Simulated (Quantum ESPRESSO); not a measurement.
**Input and output of a self-consistent single point for ZnCu (Pm-3m, 2 atoms in the cell) (Quantum ESPRESSO)**

Method of the run: PBE, SSSP 1.1.2 efficiency (PBE) pseudopotentials (plane waves; Quantum ESPRESSO).

This input was run:

```fortran
&control
  calculation = 'scf'
  prefix = 'zncu'
  outdir = './work'
  pseudo_dir = './'
  tprnfor = .true.
  tstress = .true.
/
&system
  ibrav = 0
  nat = 2
  ntyp = 2
  ecutwfc = 50
  ecutrho = 400
  occupations = 'smearing'
  smearing = 'fd'
  degauss = 0.0073499
/
&electrons
  conv_thr = 1.0e-11
/
ATOMIC_SPECIES
Zn    65.3800  Zn_pbe_v1.uspp.F.UPF
Cu    63.5460  Cu_pbe_v1.2.uspp.F.UPF
ATOMIC_POSITIONS alat
Zn    0.5000000000    0.5000000000    0.5000000000
Cu    0.0000000000    0.0000000000    0.0000000000
K_POINTS automatic
11 11 11  0 0 0
CELL_PARAMETERS angstrom
   2.8562980000     0.0000000000     0.0000000000
   0.0000000000     2.8562980000     0.0000000000
   0.0000000000     0.0000000000     2.8562980000
```

Output (repeated stretches shortened):

```
     Message from routine setup:
     using ibrav=0 with symmetry is DISCOURAGED, use correct ibrav instead
     G-vector sticks info
     --------------------
     sticks:   dense  smooth     PW     G-vecs:    dense   smooth      PW
     Sum         933     465    145                21247     7497    1357

     bravais-lattice index     =            0
     lattice parameter (alat)  =       5.3976  a.u.
     unit-cell volume          =     157.2560 (a.u.)^3
     number of atoms/cell      =            2
     number of atomic types    =            2
     number of electrons       =        39.00
     number of Kohn-Sham states=           24
     kinetic-energy cutoff     =      50.0000  Ry
     charge density cutoff     =     400.0000  Ry
     scf convergence threshold =      1.0E-11
     mixing beta               =       0.7000
     number of iterations used =            8  plain     mixing
     Exchange-correlation= SLA  PW   PBE  PBE
                           (   1   4   3   4   0   0   0)

     crystal axes: (cart. coord. in units of alat)
               a(1) = (   1.000000   0.000000   0.000000 )
               a(2) = (   0.000000   1.000000   0.000000 )
               a(3) = (   0.000000   0.000000   1.000000 )

     reciprocal axes: (cart. coord. in units 2 pi/alat)
               b(1) = (  1.000000  0.000000  0.000000 )
               b(2) = (  0.000000  1.000000  0.000000 )
               b(3) = (  0.000000  0.000000  1.000000 )

     ./Zn_pbe_v1.uspp.F.UPF
     Pseudo is Ultrasoft, Zval = 20.0
     Using radial grid of  943 points,  6 beta functions with:
     Q(r) pseudized with  8 coefficients,  rinner =    1.100   1.100   1.100
                                                       1.100   1.100

     ./Cu_pbe_v1.2.uspp.F.UPF
     Pseudo is Ultrasoft + core correction, Zval = 19.0
     Using radial grid of  867 points,  6 beta functions with:
     Q(r) pseudized with  8 coefficients,  rinner =    1.150   1.150   1.150
                                                       1.150   1.150

     atomic species   valence    mass     pseudopotential
     Zn               20.00    65.38000     Zn( 1.00)
     Cu               19.00    63.54600     Cu( 1.00)

     48 Sym. Ops., with inversion, found

   Cartesian axes

     site n.     atom                  positions (alat units)
         1        Zn     tau(   1) = (   0.5000000   0.5000000   0.5000000  )
         2        Cu     tau(   2) = (   0.0000000   0.0000000   0.0000000  )

     number of k points=    56  Fermi-Dirac smearing, width (Ry)=  0.0073
                       cart. coord. in units 2pi/alat
        k(    1) = (   0.0000000   0.0000000   0.0000000), wk =   0.0015026
        k(    2) = (   0.0000000   0.0000000   0.0909091), wk =   0.0090158
        k(    3) = (   0.0000000   0.0000000   0.1818182), wk =   0.0090158
   [... 53 lines left out ...]

     Dense  grid:    21247 G-vectors     FFT dimensions: (  36,  36,  36)

     Smooth grid:     7497 G-vectors     FFT dimensions: (  25,  25,  25)

     Initial potential from superposition of free atoms

     starting charge      37.9999, renormalised to      39.0000

     Self-consistent Calculation

     iteration #  1     ecut=    50.00 Ry     beta= 0.70
     Davidson diagonalization with overlap
     ethr =  1.00E-02,  avg # of iterations =  3.6

     total energy              =    -859.64514447 Ry
     estimated scf accuracy    <       7.90676840 Ry

     iteration #  2     ecut=    50.00 Ry     beta= 0.70
     Davidson diagonalization with overlap
     ethr =  1.00E-02,  avg # of iterations =  3.1

     total energy              =    -860.18387463 Ry
     estimated scf accuracy    <      32.02428084 Ry

     iteration #  3     ecut=    50.00 Ry     beta= 0.70
     Davidson diagonalization with overlap
     ethr =  1.00E-02,  avg # of iterations =  3.1

     total energy              =    -864.95211541 Ry
     estimated scf accuracy    <       7.14786618 Ry

   [... 15 blocks of this kind left out ...]

     iteration # 19     ecut=    50.00 Ry     beta= 0.70
     Davidson diagonalization with overlap
     ethr =  5.61E-12,  avg # of iterations =  2.1

     total energy              =    -865.34264329 Ry
     estimated scf accuracy    <          2.1E-11 Ry

     iteration # 20     ecut=    50.00 Ry     beta= 0.70
     Davidson diagonalization with overlap
     ethr =  1.00E-13,  avg # of iterations =  3.0

     End of self-consistent calculation

          k = 0.0000 0.0000 0.0000 (   925 PWs)   bands (ev):

  -108.9554 -95.6394 -63.1019 -63.1019 -63.1019 -53.0242 -53.0242 -53.0242
     6.4344   9.3913   9.3913  10.2654  10.2654  10.2654  13.7285  13.7285
    14.7011  14.7011  14.7011  24.0653  24.0653  24.0653  29.4289  29.4289

          k = 0.0000 0.0000 0.0909 (   932 PWs)   bands (ev):

  -108.9553 -95.6393 -63.1026 -63.1019 -63.1019 -53.0254 -53.0241 -53.0241
     6.5943   9.4143   9.4291  10.2503  10.2503  10.2741  13.7137  13.7435
    14.6397  14.6397  14.6926  22.7204  24.3183  24.3183  29.5049  30.2026

   [... 54 blocks of this kind left out ...]

     the Fermi energy is    17.5545 ev

!    total energy              =    -865.34264329 Ry
     estimated scf accuracy    <          5.6E-12 Ry
     smearing contrib. (-TS)   =      -0.00094621 Ry
     internal energy E=F+TS    =    -865.34169708 Ry

     The total energy is F=E-TS. E is the sum of the following terms:
     one-electron contribution =    -587.39714705 Ry
     hartree contribution      =     316.12700786 Ry
     xc contribution           =     -81.13173781 Ry
     ewald contribution        =    -512.93982008 Ry

     convergence has been achieved in  20 iterations

     Forces acting on atoms (cartesian axes, Ry/au):

     atom    1 type  1   force =     0.00000000    0.00000000    0.00000000
     atom    2 type  2   force =     0.00000000    0.00000000    0.00000000

     Total force =     0.000000     Total SCF correction =     0.000000

          total   stress  (Ry/bohr**3)                   (kbar)     P=      159.13
   0.00108173   0.00000000   0.00000000          159.13        0.00        0.00
   0.00000000   0.00108173   0.00000000            0.00      159.13        0.00
   0.00000000   0.00000000   0.00108173            0.00        0.00      159.13

   JOB DONE.
```

The run converged in 20 iterations.

The starting cell comes from a database of computed structures (which also holds hypothetical and non-ambient phases and stackings), without a prior relaxation at this level. Its lattice was rescaled by a random factor within 2.5 % of one. Spin polarisation is off. With a pressure of about 16 GPa the cell is away from its equilibrium volume at this level.

Cost on one core of a shared machine: roughly 30 s.
